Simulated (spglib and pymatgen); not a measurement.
Simulated powder pattern, Fe Kα, λ = 1.93735 Å (kinematic, ideal powder, no thermal factors, no anomalous dispersion; the 14 strongest lines at most, above 1 %, up to 2θ = 90°):

```tsv
2θ (°)	I/Imax (%)
29.72	17
32.46	12
40.88	76
44.59	100
46.13	31
52.74	45
54.50	40
56.61	27
61.72	8.5
71.48	9.4
75.91	15
81.04	28
85.46	11
86.88	35
```

Q: Which structure gives this pattern?
(A) Sm2(InSn)3, Pmmm (No. 47), a = 4.7380 Å, b = 4.8136 Å, c = 9.0969 Å, α = β = γ = 90.00°
(B) SmSnPt, P-62m (No. 189), a = b = 7.5542 Å, c = 4.0857 Å, α = β = 90.00°, γ = 120.00°
(C) Sm(Sn3Ru2)2, I-42m (No. 121), a = b = 6.8932 Å, c = 9.8104 Å, α = β = γ = 90.00°
(D) BaSn3Pt, I4mm (No. 107), a = b = 4.9337 Å, c = 11.2168 Å, α = β = γ = 90.00°

A: B, SmSnPt, P-62m (No. 189), a = b = 7.5542 Å, c = 4.0857 Å, α = β = 90.00°, γ = 120.00°

Other candidates: Sm2(InSn)3, DFT-relaxed, Materials Project mp-1219315; BaSn3Pt, DFT-relaxed, Materials Project mp-30433; Sm(Sn3Ru2)2, DFT-relaxed, Materials Project mp-20208.

The structure is the DFT-relaxed one (GGA, GGA+U or r2SCAN) of Materials Project entry mp-21007. (spglib and pymatgen; tolerance 0.01 Å.)
